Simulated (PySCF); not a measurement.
Gas-phase reaction: 2 GeF2 + O ⇌ GeO + GeF4

Energies from PySCF (xtb for GFN2), thermal terms from the rigid-rotor harmonic-oscillator model, ideal gas at 1 bar. † marks an energy on the PBE0/def2-TZVP geometry and frequencies; other levels use their own. CCSD(T) freezes the core. Open shells (unrestricted): O (multiplicity 3, electronic degeneracy 9); the rest are closed-shell singlets. GFN2 has no spin-polarisation term. Spin-orbit splitting is ignored; it lowers the true energy and changes the entropy of O. Ge: all electrons, no relativistic terms. CCSD(T) isn't extrapolated to the basis-set limit; its ΔH°(298 K) is -414.5 kJ in def2-SVP and -435.9 kJ in def2-TZVPP. The harmonic model lacks anharmonicity and excited electronic states, which grow with temperature; levels with a mode under 35 cm⁻¹ are left out. Warning, large T1 diagnostic: GeO (CCSD(T)/def2-TZVPP†).

| level | ΔE electronic, kJ | ΔH°(298 K), kJ | ΔS°(298 K), J/K | ΔG°(1000 K), kJ |
|---|---|---|---|---|
| BLYP/def2-TZVP† | -390 | -381 | -177 | -204 |
| CCSD(T)/def2-TZVPP† | -445 | -436 | -177 | -259 |
| GFN2-xTB | -514 | -506 | -173 | -334 |
| PBE/def2-TZVP† | -427 | -418 | -177 | -242 |
| PBE0/def2-TZVP | -403 | -394 | -177 | -218 |
| r2SCAN/def2-TZVP† | -432 | -423 | -177 | -246 |
| LDA/def2-TZVP† | -526 | -517 | -177 | -341 |
| ωB97M-V/def2-TZVP† | -403 | -394 | -177 | -217 |
| ωB97X-V/def2-TZVP† | -416 | -407 | -177 | -231 |
ΔH° is lowest at LDA/def2-TZVP† and highest at BLYP/def2-TZVP†. No reference value is set beside these.
